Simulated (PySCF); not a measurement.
Gas-phase reaction: SiF2 + 2 Si(OH)4 + HOF → 3 SiF(OH)3

Method: PySCF energies plus ideal-gas RRHO corrections (1 bar). † marks an energy on the PBE0/def2-TZVP geometry and frequencies; other levels use their own. MP2 and CCSD(T) freeze the core. All species are closed-shell singlets. No R ln 2 is added for the mirror-image form of SiF(OH)3. SiF(OH)3: computed as isolated molecules; such fragments, hydroxides, amides, oligomers or adducts are transient or little studied in the gas. MP2 isn't extrapolated to the basis-set limit; its ΔH°(298 K) is -823.4 kJ in def2-SVP and -867.5 kJ in def2-TZVPP. CCSD(T) isn't extrapolated to the basis-set limit; its ΔH°(298 K) is -776.1 kJ in def2-SVP and -826.5 kJ in def2-TZVPP. The harmonic model lacks anharmonicity and excited electronic states, which grow with temperature; levels with a mode under 35 cm⁻¹ are left out. Internal rotation in Si(OH)4, SiF(OH)3 is treated as a harmonic vibration of one conformer, which makes the entropy rough.

```csv
level,"ΔE electronic, kJ","ΔH°(298 K), kJ","ΔS°(298 K), J/K","ΔG°(2500 K), kJ"
CCSD(T)/def2-TZVPP†,-833,-827,-159,-475
M06-2X/def2-TZVP†,-857,-850,-159,-499
MP2/def2-TZVPP†,-874,-867,-159,-516
PBE0/def2-QZVP†,-824,-817,-159,-465
PBE0/def2-TZVP,-820,-813,-159,-462
ωB97M-V/def2-TZVP†,-817,-810,-159,-459
ωB97X-V/def2-TZVP†,-826,-820,-159,-468
```
ΔH° is lowest at MP2/def2-TZVPP† and highest at ωB97M-V/def2-TZVP†. No reference value is set beside these.
